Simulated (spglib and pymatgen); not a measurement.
## Sc(MnSn)6 in P6/mmm

Space group P6/mmm (No. 191); a = b = 5.6076 Å, c = 9.0942 Å, α = β = 90.00°, γ = 120.00°

```
atom  site  symmetry       x       y       z
----  ----  --------  ------  ------  ------
Sc      1a     6/mmm  0.0000  0.0000  0.0000
Mn      6i       2mm  0.5000  0.5000  0.2467
Sn      2e       6mm  0.0000  0.0000  0.3288
Sn      2d      -6m2  0.3333  0.6667  0.5000
Sn      2c      -6m2  0.3333  0.6667  0.0000
```

Task: Generate every atomic position in the conventional cell.

Result: 13 atoms, in fractional coordinates:

```csv
atom,x,y,z
Sc,0.0000,0.0000,0.0000
Mn,0.0000,0.5000,0.2467
Mn,0.0000,0.5000,0.7533
Mn,0.5000,0.0000,0.2467
Mn,0.5000,0.0000,0.7533
Mn,0.5000,0.5000,0.2467
Mn,0.5000,0.5000,0.7533
Sn,0.0000,0.0000,0.3288
Sn,0.0000,0.0000,0.6712
Sn,0.3333,0.6667,0.5000
Sn,0.6667,0.3333,0.5000
Sn,0.3333,0.6667,0.0000
Sn,0.6667,0.3333,0.0000
```

Structure: Materials Project mp-12697, relaxed with DFT. (spglib and pymatgen; tolerance 0.01 Å.)
